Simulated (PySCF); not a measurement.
Gas-phase reaction: GeF4 + 2 H → GeH2 + 2 F2

Energies from PySCF (xtb for GFN2), thermal terms from the rigid-rotor harmonic-oscillator model, ideal gas at 1 bar. † marks an energy on the PBE0/def2-TZVP geometry and frequencies; other levels use their own. CCSD(T) freezes the core. Open shells (unrestricted): H (multiplicity 2); the rest are closed-shell singlets. GFN2 has no spin-polarisation term. Ge: all electrons, no relativistic terms. GeH2: computed as isolated molecules; such fragments, hydroxides, amides, oligomers or adducts are transient or little studied in the gas. CCSD(T) isn't extrapolated to the basis-set limit.

PBE/def2-TZVP† gives ΔH°(298 K) = 949 kJ.

Question: What do GFN2-xTB, LDA/def2-TZVP†, CCSD(T)/def2-SVP† give?

Answer: GFN2-xTB: 596 kJ; LDA/def2-TZVP†: 986 kJ; CCSD(T)/def2-SVP†: 998 kJ. For scale, ΔH°(298 K) is 949 kJ at this level, 1006 kJ at ωB97M-V/def2-TZVP†, and runs from 596 to 1213 kJ over the 20 levels computed.
